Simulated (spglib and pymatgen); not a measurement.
Space group Pnma (No. 62); a = 7.0179 Å, b = 9.5982 Å, c = 6.5603 Å, α = β = γ = 90.00°

```json
[
 {"atom": "Ca", "site": "4c", "symmetry": ".m.", "x": "0.0893", "y": "0.2500", "z": "0.0281"},
 {"atom": "Hf", "site": "4b", "symmetry": "-1", "x": "0.0000", "y": "0.0000", "z": "0.5000"},
 {"atom": "S", "site": "4c", "symmetry": ".m.", "x": "0.0327", "y": "0.7500", "z": "0.3802"},
 {"atom": "S", "site": "8d", "symmetry": "1", "x": "0.3096", "y": "0.0612", "z": "0.3166"}
]
```

In the conventional cell, repeated periodically, the S atom at (0.0327, 0.7500, 0.3802) of the first cell is replaced by Sc; no atom relaxes.

What space group results, and how do the sites split?

Monoclinic, point group m (order 2, from 8), Pearson symbol mP20. Geometry alone; nothing is said of energy. Sites in one of the equivalent settings:

Space group Pm (No. 6); a = 6.5603 Å, b = 9.5982 Å, c = 7.0179 Å, α = β = γ = 90.00°

```tsv
atom	site	symmetry	x	y	z
Ca	1b	m	0.4719	0.5000	0.5893
Ca	1a	m	0.5281	0.0000	0.4107
Ca	1a	m	0.9719	0.0000	0.9107
Ca	1b	m	0.0281	0.5000	0.0893
Hf	2c	1	0.0000	0.2500	0.5000
Hf	2c	1	0.5000	0.2500	0.0000
S	1b	m	0.8802	0.5000	0.4673
S	1a	m	0.1198	0.0000	0.5327
Sc	1a	m	0.3802	0.0000	0.0327
S	1b	m	0.6198	0.5000	0.9673
S	2c	1	0.6834	0.1888	0.6904
S	2c	1	0.3166	0.3112	0.3096
S	2c	1	0.1834	0.3112	0.8096
S	2c	1	0.8166	0.1888	0.1904
```

Structure: Materials Project mp-1190098, relaxed with DFT. Worked out with spglib and pymatgen to 0.01 Å.
